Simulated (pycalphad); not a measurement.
Source of the numbers: pycalphad with the COST 507 light-alloy database (1999); pressure 1 atm. These are 1990s assessments: newer ones move some temperatures and phases. The system is extrapolated from its subsystems; higher-order compounds may be missing. Phase fractions are per mole of atoms.

### Question
Give the equilibrium state of Mg-1.138Fe-0.4921Cu (wt.%) at 227 °C.

### Answer
```
T = 500.00 K, P = 101325 Pa, N = 1 mol of atoms
G = -17829 J/mol, H = 5215 J/mol, S = 46.09 J/(mol K)  (SER reference)
chemical potentials (J/mol): Mg -17789, Fe -15127, Cu -45683
phase             fraction      x(Mg)      x(Fe)      x(Cu)
HCP_A3              0.9893     1.0000   9.41e-11   6.93e-06
CUMG2               0.0057     0.6667       none     0.3333
BCC_A2              0.0050   1.51e-08     1.0000   1.33e-08
```

### Question
Give the equilibrium state of Mg-1.138Fe-0.4921Cu (wt.%) at 627 °C.

### Answer
HCP_A3, fraction 0.929, with <0.01 Fe, 0.03 Cu wt.%; LIQUID, fraction 0.066, with 0.01 Fe, 6.8 Cu wt.%; BCC_A2, fraction 0.005, with >99.99 Fe, <0.01 Cu wt.%.

Database names, with the compositions (at.%) that they take in these runs: CUMG2: Mg 67 Cu 33. BCC_A2 is bcc; HCP_A3 is hcp. An entry "none" or "no" means that the model of the phase leaves that element out.
